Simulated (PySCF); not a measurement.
Gas-phase reaction: GeH3Cl ⇌ GeHCl + 2 H

Computed with PySCF and rigid-rotor harmonic-oscillator thermochemistry at 1 bar. † marks an energy on the PBE0/def2-TZVP geometry and frequencies; other levels use their own. 6-31G* has spherical d functions here. Open shells (unrestricted): H (multiplicity 2); the rest are closed-shell singlets. B3LYP is the form with VWN-RPA correlation. Ge: all electrons, no relativistic terms. GeHCl: computed as isolated molecules; such fragments, hydroxides, amides, oligomers or adducts are transient or little studied in the gas. The harmonic model lacks anharmonicity and excited electronic states, which grow with temperature; levels with a mode under 35 cm⁻¹ are left out.

ΔH° and ΔS° at 298 K: B3LYP/6-31G* 528 kJ, 230 J/K; B3LYP/def2-TZVP† 534 kJ, 230 J/K; BLYP/def2-TZVP† 510 kJ, 230 J/K; M06-2X/def2-TZVP† 542 kJ, 230 J/K; PBE/def2-SVP 520 kJ, 230 J/K; PBE/def2-TZVP† 519 kJ, 230 J/K.

Q: With the heat capacities included, give log10 K (1 bar) at 600, 1000, 1200, 1400, 1800 K from B3LYP/6-31G*, B3LYP/def2-TZVP†, BLYP/def2-TZVP†, M06-2X/def2-TZVP†, PBE/def2-SVP, PBE/def2-TZVP†.

A: 
```
T (K)  B3LYP/6-31G*  B3LYP/def2-TZVP†  BLYP/def2-TZVP†  M06-2X/def2-TZVP†  PBE/def2-SVP  PBE/def2-TZVP†
-----  ------------  ----------------  ---------------  -----------------  ------------  --------------
600           -33.7             -34.2            -32.1              -35.0         -33.1           -32.9
1000          -15.0             -15.4            -14.1              -15.8         -14.7           -14.6
1200          -10.4             -10.6             -9.6              -11.0         -10.1           -10.0
1400           -7.0              -7.2             -6.3               -7.5          -6.8            -6.7
1800           -2.6              -2.7             -2.0               -3.0          -2.4            -2.3
```
